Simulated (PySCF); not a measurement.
H₄Si₂, SMILES [SiH2]=[SiH2]. Geometry optimised at B3LYP-D3(BJ)/def2-TZVP.

Calculation: PySCF with B3LYP-D3(BJ)/def2-TZVP.

Harmonic wavenumbers (cm⁻¹): 293, 347, 455, 528, 570, 611, 917, 956, 2231, 2236, 2251, 2262. Rotational constants (GHz): 76.47, 6.386, 5.964; symmetry number 2.

Question: Work out the zero-point energy and the ideal-gas rigid-rotor harmonic-oscillator thermochemistry at 298.15 K and 1 atm.

Answer: ZPE = ½ Σ hcν = ½ × 13656 cm⁻¹ = 81.68 kJ/mol. H − E(el) = 96.02 kJ/mol. Entropy in J/(mol K): translation 159.85, rotation 87.24, vibration 21.71, total 268.80. G − E(el) = 15.88 kJ/mol. Cp = 70.22 J/(mol K).
